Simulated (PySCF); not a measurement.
Zn(Br)(GeH3) (BrGeH₃Zn), SMILES [Zn]([Br])[GeH3].

Geometry optimised at PBE-D3(BJ)/def2-SVP.

Level of theory: PBE-D3(BJ)/def2-SVP in PySCF.

Frequencies are harmonic and unscaled.

Modes within 1.5 cm⁻¹ of each other (mostly degenerate sets) share a row, with their intensities summed.

Computed harmonic wavenumbers and intensities:
```csv
mode,ν (cm⁻¹),IR (km/mol),Raman (Å⁴/amu),depolarisation,moving atoms (share of kinetic energy)
1–2,67,7.6,0.0,–,"Zn 68 %, Br 15 %, Ge 12 %"
3,183,4.8,16.2,0.25,"Ge 55 %, Br 42 %"
4,347,34.5,0.3,0.68,"Zn 70 %, Br 22 %, Ge 8 %"
5–6,402,6.7,1.3,0.75,H 93 %
7,755,235.3,8.1,0.61,H 97 %
8–9,854,50.5,65.6,0.75,H 99 %
10,2062,71.9,361.4,0.00,H 100 %
11–12,2078,195.3,337.5,0.75,H 98 %
```
